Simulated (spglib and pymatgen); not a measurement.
AlPd: cubic, a = 4.8658 Å, b = 4.8658 Å, c = 4.8658 Å, α = 90.00°, β = 90.00°, γ = 90.00°.

Give the spacings of the planes (211) and (3 0 -2) and the angle between them.

d(211) = 1.986 Å, d(3 0 -2) = 1.350 Å, angle between normals 63.1°; both lie in the zone [-2 7 -3].

Give the spacings of the planes (3 1 -2) and (3 -1 3) and the angle between them.

d(3 1 -2) = 1.300 Å, d(3 -1 3) = 1.116 Å, angle between normals 83.0°; both lie in the zone [1 -15 -6].

Compute d for (-1 2 0) and (1 -1 2) and their interplanar angle.

d(-1 2 0) = 2.176 Å, d(1 -1 2) = 1.986 Å, angle between normals 123.2°; both lie in the zone [4 2 -1].

The structure is the DFT-relaxed one (GGA, GGA+U or r2SCAN) of Materials Project entry mp-7189. Worked out with spglib and pymatgen to 0.01 Å.
